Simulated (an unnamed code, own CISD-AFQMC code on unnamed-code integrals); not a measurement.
H2B2, SMILES `B=B` (lower triplet) (charge 0, multiplicity 3). The linear singlet lies higher and needs more than one determinant, so no gap is given.

Cartesian coordinates (Å):
```xyz
4

B     -0.7521     0.0208     0.2071
B      0.7521    -0.0219     0.2657
H     -1.9226     0.0558     0.1617
H      1.9226    -0.0547     0.3113
```
Charge 0, spin multiplicity 3.

Frozen-core energies in cc-pVDZ from the unnamed code at a geometry from B3LYP-D3(BJ)/def2-TZVP; the HF reference has <S^2> = 2.01 and the T1 diagnostic is 0.011.

```json
[
 {"level": "HF", "energy (Ha)": "-50.42594"},
 {"level": "MP2", "energy (Ha)": "-50.55140"},
 {"level": "CCSD", "energy (Ha)": "-50.58100"}
]
```

Task: Estimate the energies of CCSD(T), CCSDT, phaseless AFQMC, CISD trial (own CISD-AFQMC code on the unnamed code integrals; ±0.14 mHa) and CCSDT(Q), and give each level's difference from CCSDT(Q).

Result: 
| level | energy (Ha) | difference from CCSDT(Q) (mHa) |
|---|---|---|
| MP2 | -50.55140 | 34.98 |
| CCSD | -50.58100 | 5.39 |
| CCSD(T) | -50.58519 | 1.20 |
| CCSDT | -50.58619 | 0.20 |
| phaseless AFQMC, CISD trial (own CISD-AFQMC code on the unnamed code integrals; ±0.14 mHa) | -50.58569 | 0.70 |
| CCSDT(Q) | -50.58639 | 0.00 |
